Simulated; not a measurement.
The multiplicity was assumed; other spin states weren't computed. def2 core potentials replace the inner electrons of Mo.

B3LYP has the VWN-RPA correlation part, as in Gaussian. 

## Mo2(HCO2)4 (charge 0, multiplicity 1)

The numbers are results of B3LYP-D3(BJ)/def2-TZVP // r2SCAN-D4/def2-SVP, not measurements.

```json
{
  "HOMO": "-5.41 eV",
  "dipole_moment": "0.00 D",
  "LUMO": "-1.91 eV",
  "HOMO–LUMO gap": "3.50 eV",
  "vertical ionisation energy (Delta-SCF)": "7.18 eV",
  "total_energy": "-24321.38 eV",
  "cost": "roughly 23 core-minutes"
}
```

Bond lengths (Å): Mo1–Mo2 2.081, Mo1–O3 2.086, Mo1–O7 2.086, Mo1–O11 2.086, Mo1–O15 2.086, Mo2–O4 2.086, Mo2–O8 2.086, Mo2–O12 2.086, Mo2–O16 2.086, O3–C5 1.270, O4–C5 1.270, C5–H6 1.105, O7–C9 1.270, O8–C9 1.270, C9–H10 1.105, O11–C13 1.270, O12–C13 1.270, C13–H14 1.105, O15–C17 1.270, O16–C17 1.270, C17–H18 1.105. Bond angles (°): Mo2–Mo1–O3 92.0, Mo2–Mo1–O7 92.0, Mo2–Mo1–O11 92.0, Mo2–Mo1–O15 92.0, O3–Mo1–O7 89.9, O3–Mo1–O11 176.0, O3–Mo1–O15 89.9, O7–Mo1–O11 89.9, O7–Mo1–O15 176.0, O11–Mo1–O15 89.9, Mo1–Mo2–O4 92.0, Mo1–Mo2–O8 92.0, Mo1–Mo2–O12 92.0, Mo1–Mo2–O16 92.0, O4–Mo2–O8 89.9, O4–Mo2–O12 176.0, O4–Mo2–O16 89.9, O8–Mo2–O12 89.9, O8–Mo2–O16 176.0, O12–Mo2–O16 89.9, Mo1–O3–C5 116.7, Mo2–O4–C5 116.7, O3–C5–O4 122.6, O3–C5–H6 118.7, O4–C5–H6 118.7, Mo1–O7–C9 116.7, Mo2–O8–C9 116.7, O7–C9–O8 122.6, O7–C9–H10 118.7, O8–C9–H10 118.7, Mo1–O11–C13 116.7, Mo2–O12–C13 116.7, O11–C13–O12 122.6, O11–C13–H14 118.7, O12–C13–H14 118.7, Mo1–O15–C17 116.7, Mo2–O16–C17 116.7, O15–C17–O16 122.6, O15–C17–H18 118.7, O16–C17–H18 118.7.
